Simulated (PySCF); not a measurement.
C4H6N2, SMILES C/N=C(\C)C#N. Coordinates come from a PBE-D3(BJ)/def2-SVP optimisation. The structure was generated by enumeration; whether it is a known compound was not checked.

Computed equilibrium geometry at PBE-D3(BJ)/def2-SVP (PySCF confirms it by a frequency run) as bond lengths and angles, and its point group:
point group Cs.
Atoms: C1 N2 C3 C4 C5 N6 H7 H8 H9 H10 H11 H12. Bond lengths (Å): C1–N2 1.446, C1–H7 1.115, C1–H8 1.107, C1–H9 1.115, N2–C3 1.288, C3–C4 1.514, C3–C5 1.453, C4–H10 1.104, C4–H11 1.110, C4–H12 1.110, C5–N6 1.173. Bond angles (°): N2–C1–H7 112.0, N2–C1–H8 110.0, N2–C1–H9 112.0, H7–C1–H8 108.1, H7–C1–H9 106.3, H8–C1–H9 108.1, C1–N2–C3 118.3, N2–C3–C4 126.7, N2–C3–C5 116.7, C4–C3–C5 116.5, C3–C4–H10 112.2, C3–C4–H11 110.1, C3–C4–H12 110.1, H10–C4–H11 108.7, H10–C4–H12 108.7, H11–C4–H12 106.9, C3–C5–N6 177.7.
Charge 0, spin multiplicity 1.
